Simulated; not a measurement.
Job for the program: U-wB97X-V/cc-pV(T+d)Z on AlF, a point of a bond scan (R = 2.257 Å). Files ending in .json are basis or fitting sets from the Basis Set Exchange.

Input for the program:
```yaml
crystal:
  periodic: [false, false, false]
  atoms:
    - {symbol: Al, position_ang: [-0.00000000, -0.00000000, -0.68383978]}
    - {symbol: F, position_ang: [0.00000000, 0.00000000, 1.57283148]}
basis:
  gaussian:
    orbitals: cc-pV_T+d_Z.json
hamiltonian:
  xc: {name: wB97X-V}
magnetization: {spin_polarized: true, initial_magnetization: 0}
```

Problem. Predict the final total energy.

Solution. -342.2367 hartree.
